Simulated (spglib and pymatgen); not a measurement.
This cell was written in a non-standard basis with a shifted origin.

```
CELL_PARAMETERS angstrom
     -4.27874     3.47818    -4.38221
      5.92910     3.14629    -2.13441
     -4.46700    -0.12953    -4.05999
ATOMIC_POSITIONS crystal
  Ni 0.13595 0.84868 0.25261
  Ni 0.88147 0.10316 0.25261
  Ni 0.62699 0.35764 0.01605
  P  0.21481 0.76983 0.50709
  P  0.38147 0.10316 0.00709
  P  0.54814 0.43650 0.50709
  Pd 0.38147 0.10316 0.41125
  Pd 0.78563 0.69900 0.19877
  Pd 0.97731 0.50732 0.41125
```

Question: What is the symmetry of this crystal? Give space group, standard cell and sites.

Answer: Hexagonal, point group -6m2, Pearson symbol hP9; the primitive cell holds 9 atoms. Sites, in one of the equivalent choices of origin:

Space group P-62m (No. 189); a = 6.0377 Å, b = 6.0377 Å, c = 3.6270 Å, α = 90.00°, β = 90.00°, γ = 120.00°

```
atom  site  symmetry       x       y       z
----  ----  --------  ------  ------  ------
Ni      3f       m2m  0.2545  0.2545  0.0000
P       2c      -6..  0.3333  0.6667  0.0000
P       1b      -62m  0.0000  0.0000  0.5000
Pd      3g       m2m  0.5958  0.5958  0.5000
```

Coordinates from mp-1087499 of the Materials Project (computed, not measured). (spglib and pymatgen; tolerance 0.01 Å.)
